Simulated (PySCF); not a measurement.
Gas-phase reaction: 2 S + 3 BF = 2 BS + BF3

Computed with PySCF and rigid-rotor harmonic-oscillator thermochemistry at 1 bar. The comparison is the NASA 1993 polynomial table, which mixes measured and estimated data. After a fit of one offset per element over all species, the range-separated, M06-2X, PBE0/def2-QZVP and CCSD(T)/def2-TZVPP enthalpies, where run, lie to one side of the table for BS (+49 kJ/mol): a fault of the table's entry, another state or a shared error of the levels is possible; this was not checked at source. † marks an energy on the PBE0/def2-TZVP geometry and frequencies. MP2 and CCSD(T) freeze the core. Open shells (unrestricted): S (multiplicity 3), BS (multiplicity 2); the rest are closed-shell singlets. Spin-orbit splitting is ignored; it lowers the true energy and changes the entropy of S. B3LYP is the form with VWN-RPA correlation. MP2 isn't extrapolated to the basis-set limit. CCSD(T) isn't extrapolated to the basis-set limit. The table's entry may be an old estimate for BF, BS (not checked at source). Warning, large T1 diagnostic: BS (CCSD(T)/def2-TZVPP†). Warning, spin contamination: BS (CCSD(T)/def2-TZVPP†, HF/def2-TZVP†, MP2/def2-SVP†).

```json
[
 {"level": "table", "ΔH°(298 K), kJ": "-855.7"},
 {"level": "B3LYP/def2-TZVP†", "ΔH°(298 K), kJ": "(withheld)"},
 {"level": "CCSD(T)/def2-TZVPP†", "ΔH°(298 K), kJ": "-750.3"},
 {"level": "HF/def2-TZVP†", "ΔH°(298 K), kJ": "-570.1"},
 {"level": "MP2/def2-SVP†", "ΔH°(298 K), kJ": "(withheld)"},
 {"level": "LDA/def2-TZVP†", "ΔH°(298 K), kJ": "(withheld)"}
]
```

Question: What belongs in the gaps?

Answer: 
- B3LYP/def2-TZVP†, ΔH°(298 K), kJ: -784.5
- MP2/def2-SVP†, ΔH°(298 K), kJ: -825.1
- LDA/def2-TZVP†, ΔH°(298 K), kJ: -1002.2
